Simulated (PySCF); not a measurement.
Gas-phase reaction: 2 Al(CH₃)₃ + 2 C₃H₃ (propargyl) ⇌ 2 Al + 3 C₄H₈ (isobutene)

Method: PySCF energies plus ideal-gas RRHO corrections (1 bar). † marks an energy on the PBE0/def2-TZVP geometry and frequencies; other levels use their own. MP2 and CCSD(T) freeze the core. 6-31G* has spherical d functions here. Open shells (unrestricted): C₃H₃ (propargyl) (multiplicity 2), Al (multiplicity 2, electronic degeneracy 6); the rest are closed-shell singlets. Spin-orbit splitting is ignored; it lowers the true energy and changes the entropy of Al. Methyl groups turn as free rotors in Al(CH₃)₃. MP2 isn't extrapolated to the basis-set limit; its ΔH°(298 K) is -91.1 kJ in def2-SVP and -29.7 kJ in def2-TZVPP. CCSD(T) isn't extrapolated to the basis-set limit. The harmonic model lacks anharmonicity and excited electronic states, which grow with temperature; levels with a mode under 35 cm⁻¹ are left out. Internal rotation in C₄H₈ (isobutene) is treated as a harmonic vibration of one conformer, which makes the entropy rough. Warning, large T1 diagnostic: C₃H₃ (propargyl) (CCSD(T)/def2-SVP†). Warning, spin contamination: C₃H₃ (propargyl) (CCSD(T)/def2-SVP†, HF/6-31G*, MP2/def2-TZVPP†).

| level | ΔE electronic, kJ | ΔH°(298 K), kJ | ΔS°(298 K), J/K | ΔG°(1000 K), kJ |
|---|---|---|---|---|
| CCSD(T)/def2-SVP† | -135 | -64 | -5 | -42 |
| HF/6-31G* | -93 | -6 | -6 | 21 |
| M06-2X/def2-TZVP† | -16 | 55 | -5 | 77 |
| MP2/def2-TZVPP† | -101 | -30 | -5 | -8 |
| PBE/def2-TZVP† | -27 | 44 | -5 | 66 |
| ωB97M-V/def2-TZVP† | -23 | 48 | -5 | 70 |
ΔH° is lowest at CCSD(T)/def2-SVP† and highest at M06-2X/def2-TZVP†. No reference value is set beside these.
